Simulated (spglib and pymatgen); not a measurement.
# CaPrAl₃O₇: one structure

```
CaPrAl3O7
1.0
    5.48840    -5.59289     0.00000
    5.48840     5.59289     0.00000
    0.00000     0.00000     5.18390
Ca Pr Al O
2 2 6 14
Direct
  0.65950   0.65950   0.48320
  0.34050   0.34050   0.48320
  0.83630   0.16370   0.50860
  0.16370   0.83630   0.50860
  0.85410   0.85410   0.03960
  0.14590   0.14590   0.03960
  0.64090   0.35910   0.95820
  0.35910   0.64090   0.95820
  0.50000   0.00000   0.00550
  0.00000   0.50000   0.00550
  0.86160   0.86160   0.70240
  0.13840   0.13840   0.70240
  0.64370   0.35630   0.29440
  0.35630   0.64370   0.29440
  0.50000   0.50000   0.81030
  0.00000   0.00000   0.18550
  0.66350   0.91370   0.19880
  0.33650   0.08630   0.19880
  0.08630   0.33650   0.19880
  0.91370   0.66350   0.19880
  0.83990   0.40790   0.80630
  0.16010   0.59210   0.80630
  0.59210   0.16010   0.80630
  0.40790   0.83990   0.80630
```

### Question
Give the reciprocal lattice vectors (with 2π) and the volume of the Brillouin zone.

### Answer
rows in 1/Å:
```
 0.5724  -0.5617   0.0000
 0.5724   0.5617   0.0000
 0.0000   0.0000   1.2121
```

Zone volume 0.7794 Å⁻³.

### Question
Reduce the Γ-centred 4×4×6 Monkhorst–Pack mesh by symmetry and time reversal: how many points are left?

### Answer
28 of 96.

The structure is the DFT-relaxed one (GGA, GGA+U or r2SCAN) of Materials Project entry mp-1227113. (spglib and pymatgen; tolerance 0.01 Å.)
